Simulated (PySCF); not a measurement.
Series nitrenes, diatomics and small unsaturated species, computed as singlets and as triplets. Isolated molecules, 0 K electronic values unless said otherwise. One relaxed conformer stands for each flexible species; it need not be the lowest. Strings in code marks are SMILES.

The HOMO from two functionals at the same geometries (B3LYP-D3(BJ)/def2-TZVP), both in PySCF: PBE-D3(BJ)/def2-TZVP and B3LYP-D3(BJ)/def2-TZVP. B3LYP has the VWN-RPA correlation part, as in Gaussian. 

| species | PBE-D3(BJ)/def2-TZVP (eV) | B3LYP-D3(BJ)/def2-TZVP (eV) |
|---|---|---|
| multiplicity 1 (`[C]=C` (lower singlet)) | -6.93 | -8.31 |
| multiplicity 1 (`[GaH]` (lower singlet)) | -4.98 | -5.82 |
| multiplicity 1 (`[B]Cl` (lower singlet)) | -6.25 | -7.28 |
| multiplicity 1 (`C=[SiH2]` (lower singlet)) | -5.67 | -6.40 |
| multiplicity 1 (`[SiH2]=[SiH2]` (lower singlet)) | -5.36 | -5.95 |
| multiplicity 1 (`S=C` (lower singlet)) | -5.45 | -6.46 |

Over these rows, drawn at random from the members with no instability flagged (it was tested for open shells, ions and some series alone), PBE minus B3LYP-D3(BJ): mean +0.93 eV, from +0.59 eV to +1.39 eV.
